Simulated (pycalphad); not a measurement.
All values are pycalphad results on the COST 507 light-alloy database (1999) (1 atm), not direct measurements. The data set is of 1999 and partly superseded. Amounts are mole fractions of atoms.

Task: Give the equilibrium state of Cu-9.59Cr (at.%) at 930 K.

Result: FCC_A1, fraction 0.904, with 0.02 Cr at.%; BCC_A2, fraction 0.096, with >99.99 Cr at.%.

Task: Give the equilibrium state of Cu-9.59Cr (at.%) at 1570 K.

Result: LIQUID, fraction 0.958, with 5.6 Cr at.%; BCC_A2, fraction 0.042, with >99.99 Cr at.%.

FCC_A1 is fcc; BCC_A2 is bcc.
